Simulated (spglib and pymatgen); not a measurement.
**YbAgSn in P-6m2**

Space group P-6m2 (No. 187); a = 4.821 Å, b = 4.821 Å, c = 10.889 Å, α = 90.00°, β = 90.00°, γ = 120.00°

| atom | site | symmetry | x | y | z |
|---|---|---|---|---|---|
| Yb | 1e | -6m2 | 0.6667 | 0.3333 | 0.0000 |
| Yb | 2i | 3m. | 0.6667 | 0.3333 | 0.3322 |
| Ag | 2g | 3m. | 0.0000 | 0.0000 | 0.1940 |
| Ag | 1d | -6m2 | 0.3333 | 0.6667 | 0.5000 |
| Sn | 2h | 3m. | 0.3333 | 0.6667 | 0.1454 |
| Sn | 1b | -6m2 | 0.0000 | 0.0000 | 0.5000 |

Task: List all atoms of the conventional cell.

Result: 9 atoms, in fractional coordinates:

```csv
atom,x,y,z
Yb,0.6667,0.3333,0.0000
Yb,0.6667,0.3333,0.3322
Yb,0.6667,0.3333,0.6678
Ag,0.0000,0.0000,0.1940
Ag,0.0000,0.0000,0.8060
Ag,0.3333,0.6667,0.5000
Sn,0.3333,0.6667,0.1454
Sn,0.3333,0.6667,0.8546
Sn,0.0000,0.0000,0.5000
```

Coordinates from mp-11069 of the Materials Project (computed, not measured). Worked out with spglib and pymatgen to 0.01 Å.
